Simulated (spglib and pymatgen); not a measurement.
Space group Pnma (No. 62); a = 7.258 Å, b = 5.620 Å, c = 9.799 Å, α = 90.00°, β = 90.00°, γ = 90.00°

```json
[
 {"atom": "K", "site": "4c", "symmetry": ".m.", "x": "0.0115", "y": "0.7500", "z": "0.3091"},
 {"atom": "K", "site": "4c", "symmetry": ".m.", "x": "0.1563", "y": "0.2500", "z": "0.0904"},
 {"atom": "Be", "site": "4c", "symmetry": ".m.", "x": "0.2326", "y": "0.2500", "z": "0.4182"},
 {"atom": "F", "site": "8d", "symmetry": "1", "x": "0.3075", "y": "0.0251", "z": "0.3452"},
 {"atom": "F", "site": "4c", "symmetry": ".m.", "x": "0.0199", "y": "0.2500", "z": "0.4162"},
 {"atom": "F", "site": "4c", "symmetry": ".m.", "x": "0.1880", "y": "0.7500", "z": "0.0665"}
]
```

All F atoms are moved by 0.15 Å along [100], the rest is kept.

What space group results, and how do the sites split?

Orthorhombic, point group mm2 (order 4, from 8), Pearson symbol oP28. Sites in one of the equivalent settings:

Space group Pmc2₁ (No. 26); a = 5.620 Å, b = 9.799 Å, c = 7.258 Å, α = β = γ = 90.00°

```tsv
atom	site	symmetry	x	y	z
K	2b	m..	0.5000	0.4409	0.0115
K	2a	m..	0.0000	0.0591	0.9885
K	2b	m..	0.5000	0.1596	0.3437
K	2a	m..	0.0000	0.6596	0.1563
Be	2b	m..	0.5000	0.1682	0.7674
Be	2a	m..	0.0000	0.3318	0.2326
F	4c	1	0.2751	0.0952	0.6719
F	4c	1	0.2249	0.4048	0.2868
F	2b	m..	0.5000	0.1662	0.9595
F	2a	m..	0.0000	0.6662	0.4992
F	2b	m..	0.5000	0.6835	0.1673
F	2a	m..	0.0000	0.1835	0.2914
```

The structure is the DFT-relaxed one (GGA, GGA+U or r2SCAN) of Materials Project entry mp-5185. (spglib and pymatgen; tolerance 0.01 Å.)
